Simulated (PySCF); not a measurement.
Isomers of C2H3NO2. Isolated molecules, 0 K electronic values unless said otherwise. One relaxed conformer stands for each flexible species; it need not be the lowest. Strings in code marks are SMILES.

Level of theory: PySCF 2.14.0 with B3LYP-D3(BJ)/def2-TZVP // PBE0-D4/def2-TZVP. B3LYP has the VWN-RPA correlation part, as in Gaussian. Excitations are Tamm–Dancoff values on a coarser integration grid. The basis has no diffuse functions, so Rydberg states are missing or too high.

| species | HOMO–LUMO gap (eV) | T1 excitation (TDA) (eV) |
|---|---|---|
| `NC(O)=C=O` | 4.70 | 2.59 |
| `O=CNC=O` (O–C–N–C torsion 0°, C–N–C–O torsion 0°) | 5.89 | 3.84 |
| `O=CO/C=N/[H]` (N–C–O–C torsion 180°, C–O–C–O torsion 0°) | [?] | 4.72 |
| `C=NC(=O)O` (C–N–C–O torsion 65°, O–C–O–H torsion 0°) | 6.03 | [?] |
| `O(CO)C#N` | [?] | 6.60 |
| `O/C=N/C=O` (O–C–N–C torsion 34°, N–C–O–H torsion 2°) | 5.87 | 3.84 |

Q: Complete the blanks.

A: 
- `O=CO/C=N/[H]` (N–C–O–C torsion 180°, C–O–C–O torsion 0°), HOMO–LUMO gap (eV): 6.75
- `C=NC(=O)O` (C–N–C–O torsion 65°, O–C–O–H torsion 0°), T1 excitation (TDA) (eV): 3.96
- `O(CO)C#N`, HOMO–LUMO gap (eV): 8.41
